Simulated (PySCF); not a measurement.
Gas-phase reaction: WO2(OH)2 + 4 HCl → WOCl4 + 3 H2O

Method: PySCF energies plus ideal-gas RRHO corrections (1 bar). † marks an energy on the PBE0/def2-TZVP geometry and frequencies. MP2 freezes the core. All species are closed-shell singlets. W: scalar-relativistic def2 core potential, no spin-orbit coupling. No R ln 2 is added for the mirror-image form of WO2(OH)2. MP2 isn't extrapolated to the basis-set limit; its ΔH°(298 K) is -16.4 kJ in def2-SVP and -73.0 kJ in def2-TZVPP. The harmonic model lacks anharmonicity and excited electronic states, which grow with temperature; levels with a mode under 35 cm⁻¹ are left out. Soft modes under 120 cm⁻¹ make the harmonic entropy rough for WOCl4.

ΔH° and ΔS° at 298 K: M06-2X/def2-TZVP† -51 kJ, -130 J/K; MP2/def2-TZVPP† -73 kJ, -130 J/K; r2SCAN/def2-TZVP† -60 kJ, -130 J/K.

Problem. With the heat capacities included, give log10 K (1 bar) at 500, 1000, 1200, 1600, 2000 K from M06-2X/def2-TZVP†, MP2/def2-TZVPP†, r2SCAN/def2-TZVP†.

Solution. 
```tsv
T (K)	M06-2X/def2-TZVP†	MP2/def2-TZVPP†	r2SCAN/def2-TZVP†
500	-1.5	0.8	-0.6
1000	-4.3	-3.2	-3.9
1200	-4.8	-3.9	-4.5
1600	-5.5	-4.8	-5.2
2000	-5.9	-5.3	-5.7
```
